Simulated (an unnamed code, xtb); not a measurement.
Dissociation curve of SMILES C[SiH3] (CH6Si). The C1–H8 bond (C1 also carries H, H, Si; H8 carries nothing else) is pulled apart rigidly from the PBE0/def2-TZVP optimised geometry.

- GFN1-xTB (xtb)
- MRCISD+Q = unnamed code with FIC MRCISD+Q on CASSCF(2,2)/cc-pVTZ, frozen core

Energies relative to the lowest point of each curve near equilibrium, in kcal/mol:

| R / Å | GFN1-xTB |
|---|---|
| 0.83 | 47.7 |
| 0.92 | 16.5 |
| 1.04 | 1.3 |
| 1.09 | 0.0 |
| 1.17 | 1.6 |
| 1.18 | 2.1 |
| 1.26 | 6.9 |
| 1.47 | 26.0 |
| 1.95 | 72.7 |
| 2.65 | 116.4 |
| 2.96 | 126.7 |
| 3.29 | 133.7 |

Estimate the MRCISD+Q values at these points.

0.83: 45.4; 0.92: 15.9; 1.04: 1.1; 1.09: 0.0; 1.17: 2.0; 1.18: 2.5; 1.26: 8.0; 1.47: 28.5; 1.95: 74.2; 2.65: 106.3; 2.96: 110.9; 3.29: 113.0 (kcal/mol).
